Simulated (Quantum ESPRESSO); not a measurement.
## Input and output of a self-consistent single point for Os (P6_3/mmc, 2 atoms in the cell) (Quantum ESPRESSO)

Method of the run: PBE, GBRV 1.5 ultrasoft (PBE) pseudopotentials (plane waves; Quantum ESPRESSO).

The input file:

```fortran
&CONTROL
    calculation = 'scf'
    prefix = 'run'
    outdir = './out'
    pseudo_dir = './'
    tprnfor = .true.
    tstress = .true.
/
&SYSTEM
    ibrav = 4
    celldm(1) = 5.133157443
    celldm(3) = 1.58241761792
    nat = 2
    ntyp = 1
    ecutwfc = 40
    ecutrho = 320
    occupations = 'smearing'
    smearing = 'fermi-dirac'
    degauss = 0.0073499
/
&ELECTRONS
    conv_thr = 1.0d-9
    mixing_beta = 0.7
/
ATOMIC_SPECIES
Os   190.2300  os_pbe_v1.2.uspp.F.UPF
ATOMIC_POSITIONS {crystal}
Os    0.333333333    0.666666667    0.250000000
Os    0.666666667    0.333333333    0.750000000
K_POINTS {automatic}
10 10 6  0 0 0
```

Output (repeated stretches shortened):

```
     G-vector sticks info
     --------------------
     sticks:   dense  smooth     PW     G-vecs:    dense   smooth      PW
     Sum         583     295     91                18005     6327    1117

     bravais-lattice index     =            4
     lattice parameter (alat)  =       5.1332  a.u.
     unit-cell volume          =     185.3555 (a.u.)^3
     number of atoms/cell      =            2
     number of atomic types    =            1
     number of electrons       =        32.00
     number of Kohn-Sham states=           20
     kinetic-energy cutoff     =      40.0000  Ry
     charge density cutoff     =     320.0000  Ry
     scf convergence threshold =      1.0E-09
     mixing beta               =       0.7000
     number of iterations used =            8  plain     mixing
     Exchange-correlation= SLA  PW   PBE  PBE
                           (   1   4   3   4   0   0   0)

     crystal axes: (cart. coord. in units of alat)
               a(1) = (   1.000000   0.000000   0.000000 )
               a(2) = (  -0.500000   0.866025   0.000000 )
               a(3) = (   0.000000   0.000000   1.582418 )

     reciprocal axes: (cart. coord. in units 2 pi/alat)
               b(1) = (  1.000000  0.577350 -0.000000 )
               b(2) = (  0.000000  1.154701  0.000000 )
               b(3) = (  0.000000 -0.000000  0.631944 )

     ./os_pbe_v1.2.uspp.F.UPF
     Pseudo is Ultrasoft + core correction, Zval = 16.0
     Using radial grid of  983 points,  8 beta functions with:
     Q(r) pseudized with  8 coefficients,  rinner =    1.150   1.150   1.150
                                                       1.150   1.150   1.150
                                                       1.150

     atomic species   valence    mass     pseudopotential
     Os               16.00   190.23000     Os( 1.00)

     24 Sym. Ops., with inversion, found (12 have fractional translation)

   Cartesian axes

     site n.     atom                  positions (alat units)
         1        Os     tau(   1) = (  -0.0000000   0.5773503   0.3956044  )
         2        Os     tau(   2) = (   0.5000000   0.2886751   1.1868132  )

     number of k points=    56  Fermi-Dirac smearing, width (Ry)=  0.0073
                       cart. coord. in units 2pi/alat
        k(    1) = (   0.0000000   0.0000000   0.0000000), wk =   0.0033333
        k(    2) = (   0.0000000   0.0000000   0.1053241), wk =   0.0066667
        k(    3) = (   0.0000000   0.0000000   0.2106481), wk =   0.0066667
   [... 53 lines left out ...]

     Dense  grid:    18005 G-vectors     FFT dimensions: (  30,  30,  48)

     Smooth grid:     6327 G-vectors     FFT dimensions: (  24,  24,  36)

     Initial potential from superposition of free atoms

     starting charge      30.9999, renormalised to      32.0000

     negative rho (up, down):  2.615E-01 0.000E+00

     Self-consistent Calculation

     iteration #  1     ecut=    40.00 Ry     beta= 0.70
     Davidson diagonalization with overlap
     ethr =  1.00E-02,  avg # of iterations =  2.0

     negative rho (up, down):  2.667E-01 0.000E+00

     total energy              =    -397.05122747 Ry
     estimated scf accuracy    <       0.36443392 Ry

     iteration #  2     ecut=    40.00 Ry     beta= 0.70
     Davidson diagonalization with overlap
     ethr =  1.14E-03,  avg # of iterations =  2.0

     negative rho (up, down):  2.619E-01 0.000E+00

     total energy              =    -397.14978424 Ry
     estimated scf accuracy    <       0.02770066 Ry

     iteration #  3     ecut=    40.00 Ry     beta= 0.70
     Davidson diagonalization with overlap
     ethr =  8.66E-05,  avg # of iterations =  2.0

     negative rho (up, down):  2.621E-01 0.000E+00

     total energy              =    -397.15499705 Ry
     estimated scf accuracy    <       0.00008995 Ry

   [... 3 blocks of this kind left out ...]

     iteration #  7     ecut=    40.00 Ry     beta= 0.70
     Davidson diagonalization with overlap
     ethr =  5.35E-11,  avg # of iterations =  2.2

     negative rho (up, down):  2.616E-01 0.000E+00

     total energy              =    -397.15508073 Ry
     estimated scf accuracy    <          1.4E-09 Ry

     iteration #  8     ecut=    40.00 Ry     beta= 0.70
     Davidson diagonalization with overlap
     ethr =  4.26E-12,  avg # of iterations =  2.1

     negative rho (up, down):  2.616E-01 0.000E+00

     End of self-consistent calculation

          k = 0.0000 0.0000 0.0000 (   773 PWs)   bands (ev):

   -59.7573 -59.6325 -19.7559 -18.7569 -18.7569 -18.5700 -18.5700 -18.5199
    15.8760  19.0121  23.8555  23.8555  24.0978  24.7197  24.7197  25.4075
    25.4075  26.9863  28.7341  28.7341

          k = 0.0000 0.0000 0.1053 (   797 PWs)   bands (ev):

   -59.7490 -59.6409 -19.6778 -18.7445 -18.7445 -18.6079 -18.5827 -18.5827
    16.2267  19.0558  23.6773  23.6773  23.8978  24.4993  24.4993  25.9010
    25.9010  25.9496  28.7678  28.7678

   [... 54 blocks of this kind left out ...]

     the Fermi energy is    27.0233 ev

!    total energy              =    -397.15508073 Ry
     estimated scf accuracy    <          5.1E-11 Ry
     smearing contrib. (-TS)   =      -0.00326107 Ry
     internal energy E=F+TS    =    -397.15181966 Ry

     The total energy is F=E-TS. E is the sum of the following terms:
     one-electron contribution =     -38.89789401 Ry
     hartree contribution      =      43.52023401 Ry
     xc contribution           =     -75.05877993 Ry
     ewald contribution        =    -326.71537973 Ry

     convergence has been achieved in   8 iterations

     negative rho (up, down):  2.616E-01 0.000E+00

     Forces acting on atoms (cartesian axes, Ry/au):

     atom    1 type  1   force =    -0.00000000   -0.00000000    0.00000000
     atom    2 type  1   force =    -0.00000000    0.00000000    0.00000000

     Total force =     0.000000     Total SCF correction =     0.000000

     negative rho (up, down):  2.616E-01 0.000E+00
          total   stress  (Ry/bohr**3)                   (kbar)     P=      168.68
   0.00121970  -0.00000000   0.00000000          179.42       -0.00        0.00
  -0.00000000   0.00121970   0.00000000           -0.00      179.42        0.00
   0.00000000   0.00000000   0.00100050            0.00        0.00      147.18

   JOB DONE.
```

The run converged in 8 iterations.

The starting cell has typed, rounded lattice constants, without a prior relaxation at this level. Its lattice was rescaled by up to half a per cent. Spin polarisation is off. With a pressure of about 17 GPa the cell is away from its equilibrium volume at this level.
